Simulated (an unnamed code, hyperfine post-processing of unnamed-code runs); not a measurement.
# Fermi-contact shifts in Li2VOF3, part 2 of 2

Wanted: contact shifts and dipolar anisotropies of 7Li, 19F and 17O in paramagnetic Li2VOF3 at 320 K.

DFT, PBEsol+U, plane-wave PAW, default files, collinear spin, scalar-relativistic.

So far. Step 2 (Saturated spin state): Spin density in the ac plane of the conventional cell at fractional y = 0.000, with atoms of F and O and Li within 0.2 Å of it.

### 3. One ion reversed at a time

Above the ordering point the moments are not free: their couplings set the Weiss constant, which scales every shift. Reversing one ion measures these couplings, and shows at once how much of each shift that ion sends.

The input, input.yaml:

```yaml
crystal:
  lattice:
    - [5.1457371881, -3.0377766939, 0.0]
    - [5.1457371881, 3.0377766939, 0.0]
    - [-3.3778773067, 0.0, 4.9252684245]
  atoms:
    - { symbol: V, position: [0.0, 0.5, 0.5], spin: -1.5 }
    - { symbol: V, position: [0.5, 0.0, 0.5], spin: 1.5 }
    - { symbol: F, position: [0.7784826799, 0.2525311299, 0.257982275] }
    - { symbol: F, position: [0.2525311299, 0.7784826799, 0.257982275] }
    - { symbol: F, position: [0.7474688701, 0.2215173201, 0.742017725] }
    - { symbol: F, position: [0.2215173201, 0.7474688701, 0.742017725] }
    - { symbol: F, position: [0.246416817, 0.246416817, 0.2557312344] }
    - { symbol: F, position: [0.753583183, 0.753583183, 0.7442687656] }
    - { symbol: O, position: [0.2448023793, 0.2448023793, 0.694956018] }
    - { symbol: O, position: [0.7551976207, 0.7551976207, 0.305043982] }
    - { symbol: Li, position: [0.6259762736, 0.6259762736, 0.9079837598] }
    - { symbol: Li, position: [0.3740237264, 0.3740237264, 0.0920162402] }
    - { symbol: Li, position: [0.0, 0.0, 0.0] }
    - { symbol: Li, position: [0.0, 0.0, 0.5] }
magnetization:
  spin_polarized: true
kpoints:
  mp_grid: { grid: [5, 5, 5] }
scf:
  lower_state_search: "off"
  occupations: { method: fermi_dirac, width: 0.02 }
hamiltonian:
  xc: pbesol
  hubbard: [{ species: V, l: d, u_eff: 3.25 }]
output:
  efg:
    contact_densities: true
    quadrupole_moments_barn: { V: -0.052, O: -0.02558, Li: -0.0401 }
  forces: false
```

Command:

```
$ dft run input.yaml --threads 4 --pin off --max-ram 8192MiB --backend cpu --events-out ev --progress --plain --runs-dir out
```

Log:

```text
[a pick of lines, long numbers rounded; other set-up, energy and force rows are left out]
[...]
atom   1  V  V_zz =    +8.863644   η = 0.6466   by run symmetry: allowed   C_q = -11.1447 MHz
[...]
atom   2  V  V_zz =    +8.863643   η = 0.6466   by run symmetry: allowed   C_q = -11.1447 MHz
[...]
atom   3  F  V_zz =    +4.992278   η = 0.2866   by run symmetry: allowed
[...]
atom   4  F  V_zz =    +4.992279   η = 0.2866   by run symmetry: allowed
[...]
atom   5  F  V_zz =    +4.992279   η = 0.2866   by run symmetry: allowed
[...]
atom   6  F  V_zz =    +4.992278   η = 0.2866   by run symmetry: allowed
[...]
atom   7  F  V_zz =    -4.174868   η = 0.2574   by run symmetry: allowed
[...]
atom   8  F  V_zz =    -4.174868   η = 0.2574   by run symmetry: allowed
[...]
atom   9  O  V_zz =    -2.020997   η = 0.2635   by run symmetry: allowed   C_q = +1.2500 MHz
[...]
atom  10  O  V_zz =    -2.020997   η = 0.2635   by run symmetry: allowed   C_q = +1.2500 MHz
[...]
atom  11  Li V_zz =    -0.176587   η = 0.1362   by run symmetry: allowed   C_q = +0.1712 MHz
[...]
atom  12  Li V_zz =    -0.176587   η = 0.1362   by run symmetry: allowed   C_q = +0.1712 MHz
[...]
atom  13  Li V_zz =    +0.079131   η = 0.3068   by run symmetry: allowed   C_q = -0.0767 MHz
[...]
atom  14  Li V_zz =    -0.154345   η = 0.0225   by run symmetry: allowed   C_q = +0.1497 MHz
[...]
Occupation matrices written to <dir>
```

The job ended after 44 s (4 threads of Arm Neoverse V2, shared host; peak memory 1.3 GiB; 2.9 min of CPU time).

The parallel state has -12518.7991 eV at zero smearing. Each flip reverses one ion with all its periodic images. It gives an energy and, by half the change of the contact field, the share of that set of ions in each shift at 320 K (ppm; atoms of one site can get unlike shares):

| atom reversed | energy (eV) | change (meV) | Li(1) | Li(2) | Li(3) | F(1) | F(2) | O |
| --- | --- | --- | --- | --- | --- | --- | --- | --- |
| V1 | -12518.7686 | 30.6 | 82 | 67 | -109 | -489 / -109 | -562 | -903 |

In mean-field theory Θ = ΔE (S + 1) / (6 S k_B): Θ = 118 K. Couplings between an ion and its own images are missing, but in this cell they lie beyond the nearest magnetic neighbours. Θ = 0 is used for the shifts.

### 4. Other levels of theory

Spin transfer to the ligands hangs on how far the functional delocalises the open shell, so other levels show how much the fields depend on it.

Contact fields (T) with all moments parallel; times on 4 threads of Arm Neoverse V2, shared host. Each level takes the cutoff that its files ask for.

| level | moment (μB) | time | Li(1) | Li(2) | Li(3) | F(1) | F(2) | O |
| --- | --- | --- | --- | --- | --- | --- | --- | --- |
| PBEsol +U V 3.25 eV | 4.00 | 29 s | 0.0588 | 0.0481 | -0.0778 | -0.213 | -0.402 | -0.645 |
| r2SCAN | 4.00 | 52 s | 0.0717 | 0.0255 | -0.0834 | 0.149 | 0.539 | 0.228 |
| PBEsol (gap closed) | 4.00 | 16 s | 0.0379 | 0.0499 | -0.0705 | -0.0672 | -0.253 | -0.485 |

### 5. Scaling to the paramagnet

The shift is δ = B · g μB (S + 1) / (3 k_B (T − Θ)) with g = 2; at 320 K and Θ = 0 K one tesla gives 2799 ppm. The anisotropy is a sum over point dipoles on the V ions, scaled alike; on atoms bound to V, spin in their own p shell adds an anisotropy that this leaves out.

| site | nucleus | δ_iso (ppm) | with the calculated Θ | reduced anisotropy (ppm) | asymmetry |
| --- | --- | --- | --- | --- | --- |
| Li(1) | 7Li | 165 | 261 | 267 | 0.66 |
| Li(2) | 7Li | 135 | 213 | 772 | 0.62 |
| Li(3) | 7Li | -218 | -345 | 797 | 0.67 |
| F(1) | 19F | -598 | -947 | 1250 | 0.06 |
| F(2) | 19F | -1120 | -1780 | -1070 | 0.17 |
| O | 17O | -1810 | -2860 | -1390 | 0.74 |

The reduced anisotropy is δ_zz − δ_iso, with zz the principal value farthest from δ_iso. The Weiss constant adds its own doubt: exchange couplings from semilocal functionals with a U can miss even their sign, and a Θ lower by 100 K would lower every shift by 24 %.

7Li MAS at 7.05 T (116.7 MHz), 62.5 kHz, 320 K; contact and dipolar shift alone, no orbital or quadrupolar part; lines under 1.5 % of the strongest are left out. NMR lines, with heights relative to the strongest:

| position (ppm) | label | intensity |
| --- | --- | --- |
| -753.4 | Li(3) -1 | 7.6 |
| -401.1 | Li(2) -1 | 7.2 |
| -371.1 | Li(1) -1 | 2.0 |
| -217.7 | Li(3) centre | 36 |
| 134.6 | Li(2) centre | 37 |
| 164.6 | Li(1) centre | 100 |
| 318.1 | Li(3) +1 | 6.1 |
| 670.3 | Li(2) +1 | 5.7 |
| 700.3 | Li(1) +1 | 1.8 |
| 853.8 | Li(3) +2 | 1.6 |
| 1206.1 | Li(2) +2 | 1.5 |

19F MAS at 7.05 T (282.5 MHz), 62.5 kHz, 320 K; contact and dipolar shift alone, no orbital or quadrupolar part; lines under 1.5 % of the strongest are left out. NMR lines, with heights relative to the strongest:

| position (ppm) | label | intensity |
| --- | --- | --- |
| -2229.7 | F(2) -5 | 3.6 |
| -2008.5 | F(2) -4 | 10 |
| -1787.3 | F(2) -3 | 16 |
| -1703.5 | F(1) -5 | 1.5 |
| -1566.1 | F(2) -2 | 27 |
| -1482.3 | F(1) -4 | 6.8 |
| -1344.9 | F(2) -1 | 6.9 |
| -1261.1 | F(1) -3 | 38 |
| -1123.7 | F(2) centre | 26 |
| -1039.9 | F(1) -2 | 100 |
| -902.5 | F(2) +1 | 50 |
| -818.7 | F(1) -1 | 71 |
| -681.3 | F(2) +2 | 43 |
| -597.5 | F(1) centre | 42 |
| -460.1 | F(2) +3 | 10 |
| -376.3 | F(1) +1 | 13 |
| -238.9 | F(2) +4 | 2.0 |
| -155.1 | F(1) +2 | 43 |
| 66.1 | F(1) +3 | 30 |
| 287.3 | F(1) +4 | 30 |
| 508.5 | F(1) +5 | 13 |
| 729.7 | F(1) +6 | 5.3 |
| 950.9 | F(1) +7 | 1.5 |

### 6. Results

- spin of V: 1.00
- Weiss constant, mean field (rough, not used): 118 K
- 7Li contact shift at 320 K, Θ = 0 K: 165, 135, -218 ppm
- 19F contact shift at 320 K, Θ = 0 K: -598, -1120 ppm
- 17O contact shift at 320 K, Θ = 0 K: -1810 ppm

**Reading.** At 320 K the V moments shift 7Li on Li(1) by 165 ppm, 7Li on Li(2) by 135 ppm, 7Li on Li(3) by -218 ppm, 19F on F(1) by -598 ppm, 19F on F(2) by -1120 ppm and 17O on O by -1810 ppm, scaled with a pure Curie law. No measured Weiss constant is at hand, and the one from single flips is too rough to scale with, so the shifts are given for a pure Curie law; each 30 K of Θ would move them by about 9 %. The calculated Θ of 118 K would multiply them by 1.59. Over the levels shown that keep the moment and carry no mark, the field at Li(1) runs from 0.0588 T (PBEsol +U V 3.25 eV) to 0.0717 T (r2SCAN); among the sites in the table it changes sign at F(1), F(2) and O. On F(1), F(2) and O the levels differ even in sign, so neither size nor sign of that shift is settled. 2 further runs of this session (trial settings, or flips that did not finish) are not shown. The shift of Li(3) is negative: the spin density at the nucleus is opposite to the V moments, the mark of spin polarisation outweighing delocalisation. All this holds only well above the ordering temperature and the strongest exchange, neither of which is computed. The orbital (chemical) shift and the pseudocontact shift from g anisotropy are not included. The moment is taken as spin only; V in this state can carry an orbital part, which tends to lower the real effective moment. For anions bound to the magnetic ion the point-dipole anisotropy lacks the spin in their own p orbitals, and their lines are broad and relax fast. On F(2) and O total and valence fields differ by over a quarter of the total (by up to 0.61 times the total); that core part hangs on the functional and on the program's treatment of the cores, and where it exceeds the total neither size nor sign of the shift is settled. The dipole sum is for a spherical crystallite; bulk susceptibility, which broadens real lines, and quadrupolar couplings are left out.

[Logs are printed without paths, hosts, clocks, repeated set-up lines and the standing remarks that a program may print on its own settings, such as how far it seeks lower states.]

[Hosts, paths, dates, database ids (printed as entryN), source tags and the programs' standing remarks are cut or masked in the printed files.]
